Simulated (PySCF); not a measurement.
Gas-phase reaction: 2 BHCl₂ + Cl₂ ⇌ 2 BCl₃ + 2 H

Energies from PySCF (xtb for GFN2), thermal terms from the rigid-rotor harmonic-oscillator model, ideal gas at 1 bar. † marks an energy on the PBE0/def2-TZVP geometry and frequencies; other levels use their own. MP2 freezes the core. 6-31G* has spherical d functions here. Open shells (unrestricted): H (multiplicity 2); the rest are closed-shell singlets. GFN2 has no spin-polarisation term. B3LYP is the form with VWN-RPA correlation. MP2 isn't extrapolated to the basis-set limit; its ΔH°(298 K) is 17.4 kJ in def2-SVP and 73.1 kJ in def2-TZVPP. The harmonic model lacks anharmonicity and excited electronic states, which grow with temperature; levels with a mode under 35 cm⁻¹ are left out.

ΔH° and ΔS° at 298 K: B3LYP/6-31G* 134 kJ, 49 J/K; B3LYP/def2-TZVP† 150 kJ, 50 J/K; GFN2-xTB 390 kJ, 56 J/K; MP2/def2-SVP† 17 kJ, 50 J/K; MP2/def2-TZVPP† 73 kJ, 50 J/K.

Problem. With the heat capacities included, give log10 K (1 bar) at 1000, 1200, 1400, 1600, 2000 K from B3LYP/6-31G*, B3LYP/def2-TZVP†, GFN2-xTB, MP2/def2-SVP†, MP2/def2-TZVPP†.

Solution. 
```
T (K)  B3LYP/6-31G*  B3LYP/def2-TZVP†  GFN2-xTB  MP2/def2-SVP†  MP2/def2-TZVPP†
-----  ------------  ----------------  --------  -------------  ---------------
1000           -3.7              -4.5     -16.6            2.5             -0.4
1200           -2.4              -3.0     -13.0            2.8              0.4
1400           -1.4              -1.9     -10.5            3.0              0.9
1600           -0.6              -1.1      -8.5            3.2              1.4
2000            0.4               0.1      -5.8            3.5              2.1
```
